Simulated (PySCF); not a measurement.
Computed shifts of a molecule C4H8O2, PySCF with PBE0/pcSseg-1, GIAO, gas phase, equivalent atoms averaged, in ppm (number of nuclei): ¹³C: 178.3 (1), 64.5 (1), 24.4 (1), 17.8 (1). ¹H: 4.92 (1), 3.86 (1), 2.30 (3), 1.51 (3). References: ¹³C against TMS (σ = 186.3 ppm); ¹⁷O against H2O (σ = 334.2 ppm); ¹H against TMS (σ = 31.56 ppm), references at their B3LYP-D3(BJ)/def2-TZVP geometries, non-relativistic. Geometry: r2SCAN-D4/def2-SVP. The values are those of a single conformer.

**Question.** Which molecule gave these data?
A. CO[C@@H](C)C=O
B. CCOC(C)=O
C. C[C@]1(O)C[C@@H]1O
D. CO/C=C/OC

**Answer.** B, CCOC(C)=O
